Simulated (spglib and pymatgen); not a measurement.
This cell was written in a non-standard basis with a shifted origin.

```yaml
crystal:
  lattice:
    - [-6.45974, -1.09932, 2.13307]
    - [-3.53652, -3.66571, 9.66303]
    - [-8.82823, 4.27384, -2.27044]
  atoms:
    - { symbol: Dy, position: [0.02103, 0.82647, 0.05593] }
    - { symbol: Dy, position: [0.02625, 0.32647, 0.05593] }
    - { symbol: Dy, position: [0.64753, 0.32647, 0.93465] }
    - { symbol: Dy, position: [0.64231, 0.82647, 0.93465] }
    - { symbol: Rh, position: [0.25133, 0.32647, 0.67615] }
    - { symbol: Rh, position: [0.41723, 0.82647, 0.31443] }
    - { symbol: Rh, position: [0.55551, 0.82647, 0.67615] }
    - { symbol: Rh, position: [0.11305, 0.32647, 0.31443] }
    - { symbol: Si, position: [0.02774, 0.82647, 0.34944] }
    - { symbol: Si, position: [0.64082, 0.32647, 0.64114] }
    - { symbol: Si, position: [0.23604, 0.82647, 0.64114] }
    - { symbol: Si, position: [0.43252, 0.32647, 0.34944] }
```

Problem. Determine the space group and list the independent atoms.

Solution. Orthorhombic, point group mmm, Pearson symbol oP12; the primitive cell holds 12 atoms. Sites, in one of the equivalent choices of origin:

Space group Pnma (No. 62); a = 6.8911 Å, b = 4.2380 Å, c = 7.3397 Å, α = 90.00°, β = 90.00°, γ = 90.00°

```csv
atom,site,symmetry,x,y,z
Dy,4c,.m.,0.0026,0.7500,0.3106
Si,4c,.m.,0.2976,0.2500,0.3959
Rh,4c,.m.,0.1521,0.2500,0.0691
```

Coordinates from mp-1212831 of the Materials Project (computed, not measured). Analysis: spglib and pymatgen, 0.01 Å.
